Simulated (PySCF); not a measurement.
Gas-phase reaction: Si(OH)4 + 3 SiF4.NH3 = 3 H + 4 SiF3OH + 3 NH2

Computed with PySCF and rigid-rotor harmonic-oscillator thermochemistry at 1 bar. † marks an energy on the PBE0/def2-TZVP geometry and frequencies; other levels use their own. CCSD(T) freezes the core. 6-31G* has spherical d functions here. Open shells (unrestricted): H (multiplicity 2), NH2 (multiplicity 2); the rest are closed-shell singlets. B3LYP is the form with VWN-RPA correlation. Adducts (SiF4.NH3) have no counterpoise correction, and HF, PBE, BLYP, B3LYP and PBE0 lack dispersion. SiF4.NH3, SiF3OH: computed as isolated molecules; such fragments, hydroxides, amides, oligomers or adducts are transient or little studied in the gas. CCSD(T) isn't extrapolated to the basis-set limit. The harmonic model lacks anharmonicity and excited electronic states, which grow with temperature; levels with a mode under 35 cm⁻¹ are left out. Internal rotation in Si(OH)4, SiF4.NH3, SiF3OH is treated as a harmonic vibration of one conformer, which makes the entropy rough.

ΔH° and ΔS° at 298 K: B3LYP/6-31G* 1395 kJ, 856 J/K; B3LYP/def2-TZVP† 1340 kJ, 843 J/K; CCSD(T)/def2-SVP† 1419 kJ, 843 J/K; HF/6-31G* 961 kJ, 856 J/K.

Problem. With the heat capacities included, give log10 K (1 bar) at 800, 1000, 1200, 1400, 2000 K from B3LYP/6-31G*, B3LYP/def2-TZVP†, CCSD(T)/def2-SVP†, HF/6-31G*.

Solution. 
```tsv
T (K)	B3LYP/6-31G*	B3LYP/def2-TZVP†	CCSD(T)/def2-SVP†	HF/6-31G*
800	-45.9	-42.9	-48.1	-17.4
1000	-27.6	-25.4	-29.5	-4.8
1200	-15.4	-13.7	-17.1	3.6
1400	-6.8	-5.4	-8.3	9.6
2000	8.7	9.4	7.3	20.2
```
